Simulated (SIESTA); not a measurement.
A short convergence ladder for SnO (P4mm, 4 atoms in the cell)

```
CELL_PARAMETERS angstrom
      3.78100     0.00000     0.00000
      0.00000     3.78100     0.00000
      0.00000     0.00000     4.81580
ATOMIC_POSITIONS crystal
  Sn 0.50000 0.00000 0.77238
  Sn 0.00000 0.50000 0.23800
  O  0.50000 0.50000 0.00000
  O  0.00000 0.00000 0.00000
```

Base method: GGA PBEsol, numerical atomic orbitals DZP, PseudoDojo PBEsol standard norm-conserving potentials (rewritten from UPF to PSML) in SIESTA 5.4.2.

Base settings: XC.functional = GGA; XC.authors = PBEsol; potentials = PseudoDojo PBEsol standard; PAO.BasisSize = DZP; PAO.EnergyShift = 0.01 Ry; MeshCutoff = 400 Ry; kgrid.MonkhorstPack = 3 3 3; OccupationFunction = FD; ElectronicTemperature = 20 meV; MaxSCFIterations = 150.

**The width of Fermi-Dirac smearing**

The mesh stays at the base's, so the ladder's end is converged at best in this setting alone.

| ElectronicTemperature | free energy less the last step's (meV/atom) | pressure (GPa) | largest difference of a force vector from the last step's (eV/Å) |
|---|---|---|---|
| 1000 meV | -294.41 | 7.79 | 0.363 |
| 500 meV | -31.97 | 5.05 | 0.073 |
| 200 meV | -0.89 | 5.00 | 0.021 |
| 100 meV | 0.00 | 5.04 | 0.000 |

Widest ElectronicTemperature that holds the free energy within 2 meV/atom of the last step, with all finer ones: 200 meV; the step before is off by 32 meV/atom.

Widest ElectronicTemperature that holds the pressure within 0.2 GPa of the last step, with all finer ones: 500 meV; the step before is off by 2.7 GPa.

Widest ElectronicTemperature that holds the forces within 0.01 eV/Å: not settled: the last two steps still differ by 0.021 eV/Å, over half the tolerance, so the ladder does not show it.

On the base run: the starting cell has typed, rounded lattice constants, without a prior relaxation at this level. Its lattice was rescaled by up to half a per cent. One atom was moved a little off its site on purpose. Values carry the incompleteness of an atom-centred basis. In the base run, with a pressure of about 5 GPa the cell is away from its equilibrium volume at this level. In the base run, forces exceed 1 eV/Å.
